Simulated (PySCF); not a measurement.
Gas-phase reaction: 3 (CH3)3SiH = 3 ethylsilane + C3H6 (cyclic)

Energies from PySCF, thermal terms from the rigid-rotor harmonic-oscillator model, ideal gas at 1 bar. † marks an energy on the PBE0/def2-TZVP geometry and frequencies; other levels use their own. MP2 freezes the core. All species are closed-shell singlets. B3LYP is the form with VWN-RPA correlation. MP2 isn't extrapolated to the basis-set limit.

B3LYP/def2-TZVP† gives ΔH°(298 K) = 369 kJ.

What do ωB97M-V/def2-TZVP†, PBE/def2-SVP, MP2/def2-TZVPP† give?

ωB97M-V/def2-TZVP†: 398 kJ; PBE/def2-SVP: 337 kJ; MP2/def2-TZVPP†: 400 kJ. For scale, ΔH°(298 K) is 369 kJ at this level, 398 kJ at ωB97M-V/def2-TZVP†, and runs from -21 to 406 kJ over the 18 levels computed.
